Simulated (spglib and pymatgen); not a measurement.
## LuNi$_{4}$Sn in F-43m

Space group F-43m (No. 216); a = 6.9909 Å, b = 6.9909 Å, c = 6.9909 Å, α = 90.00°, β = 90.00°, γ = 90.00°

```csv
atom,site,symmetry,x,y,z
Lu,4a,-43m,0.0000,0.0000,0.0000
Ni,16e,.3m,0.6248,0.6248,0.6248
Sn,4c,-43m,0.2500,0.2500,0.2500
```

**Question.** Describe the stacking of atomic layers parallel to (001) and the surface mesh of an ideal cut.

**Answer.** Surface mesh 4.943 Å × 4.943 Å, angle 90.0°, area 24.44 Å². The stacking repeats (up to a lateral shift) every 3.495 Å. Layers (atoms within 0.1 Å grouped), per mesh:

```tsv
layer	height (Å)	atoms	gap to next (Å)
1	0.00	Sn	0.88
2	0.88	Ni2	0.87
3	1.75	Lu	0.87
4	2.62	Ni2	0.88
```

The structure is the DFT-relaxed one (GGA, GGA+U or r2SCAN) of Materials Project entry mp-568552. By spglib and pymatgen, symprec 0.01 Å.
